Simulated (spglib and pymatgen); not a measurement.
A powder of K2VCl6 is cubic.

Simulated powder pattern, Cu Kα, λ = 1.54184 Å (kinematic, ideal powder, no thermal factors, no anomalous dispersion; the 18 strongest lines at most, above 1 %, up to 2θ = 90°):

```csv
2θ (°),I/Imax (%)
15.80,45
18.26,10
25.94,16
30.52,11
31.91,100
37.01,95
41.57,3.2
45.76,6.0
48.71,10
53.35,56
56.00,7.4
60.25,3.1
63.52,30
66.71,17
69.04,5.2
72.86,2.9
78.82,7.9
87.55,12
```

Q: What lattice and cell parameters give these lines?

A: With 1/d² = (h² + k² + l²)/a², the values of sin²θ stand in the ratios 3 : 4 : 8 : 11 : 12 : 16 : 20 : 24 : 27 : 32 : 35 : 40 : 44 : 48 : 51 : 56 : 64 : 76. Centring F, a = 9.7146 Å, b = 9.7146 Å, c = 9.7146 Å, α = 90.00°, β = 90.00°, γ = 90.00°. Lines: 15.80° (111), 18.26° (200), 25.94° (220), 30.52° (311), 31.91° (222), 37.01° (400), 41.57° (420), 45.76° (422), 48.71° (511)+(333), 53.35° (440), 56.00° (531), 60.25° (620), 63.52° (622), 66.71° (444), 69.04° (551)+(711), 72.86° (642), 78.82° (800), 87.55° (662). The structure behind the pattern has space group Fm-3m (No. 225); the lines alone need not fix it.

Coordinates from mp-1206608 of the Materials Project (computed, not measured). (spglib and pymatgen; tolerance 0.01 Å.)
